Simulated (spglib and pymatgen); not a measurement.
```cif
data_Ag2Cs4F8
_chemical_formula_sum 'Cs4 Ag2 F8'
_space_group_name_H-M_alt 'I4/mmm'
_space_group_IT_number 139
_space_group_name_Hall '-I 4 2'
_cell_length_a 4.45181
_cell_length_b 4.45181
_cell_length_c 14.56127
_cell_angle_alpha 90.000
_cell_angle_beta 90.000
_cell_angle_gamma 90.000
loop_
_atom_site_label
_atom_site_type_symbol
_atom_site_symmetry_multiplicity
_atom_site_Wyckoff_symbol
_atom_site_fract_x
_atom_site_fract_y
_atom_site_fract_z
_atom_site_occupancy
Cs1 Cs 4 e 0.00000 0.00000 0.35500 1
Ag1 Ag 2 a 0.00000 0.00000 0.00000 1
F1 F 4 c 0.00000 0.50000 0.00000 1
F2 F 4 e 0.00000 0.00000 0.14978 1
```

Decompose the zone-centre vibrations into irreducible representations and say which are IR or Raman active.

Point group 4/mmm, 7 atoms in the primitive cell, 21 modes. Γ = 2A1g + 2Eg + 4A2u + B2u + 5Eu. Acoustic: A2u + Eu. IR active: 3A2u + 4Eu. Raman active: 2A1g + 2Eg. Silent: B2u. (Labels as in phonopy's character tables, standard setting.)

The structure is the DFT-relaxed one (GGA, GGA+U or r2SCAN) of Materials Project entry mp-13649. By spglib and pymatgen, symprec 0.01 Å.
